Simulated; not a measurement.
Input:

Input for the program:
```yaml
crystal:
  periodic: [false, false, false]
  atoms:
    - {symbol: W, position_ang: [-0.15665955, -0.13998518, -0.02671771]}
    - {symbol: O, position_ang: [-1.40538369, -1.25579892, -0.23968300]}
    - {symbol: Cl, position_ang: [-0.40466123, 1.98654735, -0.83841279]}
    - {symbol: Cl, position_ang: [1.74794806, -0.78623588, 1.06750540]}
basis:
  gaussian:
    orbitals: def2-TZVPD
hamiltonian:
  xc: {name: B2PLYP}
total_charge: -1
magnetization: {spin_polarized: true, initial_magnetization: 1}
correlation: {electrons: outside_noble_gas}
```

### Question
Which total energy does the run end on?

### Answer
-1062.49099 Eh (B2PLYP/def2-TZVPD). The basis has 175 functions.

This state (charge -1, doublet) is run at the relaxed geometry of the species with charge 0 and multiplicity 3.
